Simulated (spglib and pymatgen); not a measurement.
NdInCo2: orthorhombic, a = 5.0976 Å, b = 4.0746 Å, c = 7.2324 Å, α = 90.00°, β = 90.00°, γ = 90.00°.

Give the spacings of the planes (023) and (-1 -1 3) and the angle between them.

d(023) = 1.556 Å, d(-1 -1 3) = 1.922 Å, angle between normals 81.1°; both lie in the zone [9 -3 2].

Give the spacings of the planes (0 3 -1) and (100) and the angle between them.

d(0 3 -1) = 1.335 Å, d(100) = 5.098 Å, angle between normals 90.0°; both lie in the zone [0 -1 -3].

Compute d for (-2 1 1) and (320) and their interplanar angle.

d(-2 1 1) = 2.070 Å, d(320) = 1.305 Å, angle between normals 107.4°; both lie in the zone [-2 3 -7].

Coordinates from mp-1078606 of the Materials Project (computed, not measured). Worked out with spglib and pymatgen to 0.01 Å.
